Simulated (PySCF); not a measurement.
Gas-phase reaction: ZnH2 + 2 HF ⇌ ZnF2 + 4 H

Method: PySCF energies plus ideal-gas RRHO corrections (1 bar). † marks an energy on the PBE0/def2-TZVP geometry and frequencies; other levels use their own. MP2 and CCSD(T) freeze the core. 6-31G* has spherical d functions here. Open shells (unrestricted): H (multiplicity 2); the rest are closed-shell singlets. B3LYP is the form with VWN-RPA correlation. Zn: all electrons, no relativistic terms. ZnH2: computed as isolated molecules; such fragments, hydroxides, amides, oligomers or adducts are transient or little studied in the gas. MP2 isn't extrapolated to the basis-set limit; its ΔH°(298 K) is 654.0 kJ in def2-SVP and 718.4 kJ in def2-TZVPP. CCSD(T) isn't extrapolated to the basis-set limit; its ΔH°(298 K) is 705.7 kJ in def2-SVP and 762.7 kJ in def2-TZVPP. The harmonic model lacks anharmonicity and excited electronic states, which grow with temperature; levels with a mode under 35 cm⁻¹ are left out.

ΔH° and ΔS° at 298 K: B3LYP/6-31G* 619 kJ, 162 J/K; CCSD(T)/def2-SVP† 706 kJ, 164 J/K; HF/def2-TZVP† 539 kJ, 164 J/K; MP2/def2-SVP† 654 kJ, 164 J/K; PBE/def2-SVP 686 kJ, 164 J/K; PBE0/def2-QZVP† 726 kJ, 164 J/K.

Problem. With the heat capacities included, give log10 K (1 bar) at 600, 800, 1000, 1800, 2000 K from B3LYP/6-31G*, CCSD(T)/def2-SVP†, HF/def2-TZVP†, MP2/def2-SVP†, PBE/def2-SVP, PBE0/def2-QZVP†.

Solution. 
```csv
T (K),B3LYP/6-31G*,CCSD(T)/def2-SVP†,HF/def2-TZVP†,MP2/def2-SVP†,PBE/def2-SVP,PBE0/def2-QZVP†
600,-45.0,-52.5,-38.0,-48.0,-50.8,-54.2
800,-31.3,-36.8,-25.9,-33.4,-35.5,-38.1
1000,-22.9,-27.3,-18.6,-24.6,-26.3,-28.3
1800,-7.8,-10.1,-5.3,-8.6,-9.6,-10.7
2000,-5.8,-7.9,-3.6,-6.6,-7.4,-8.5
```
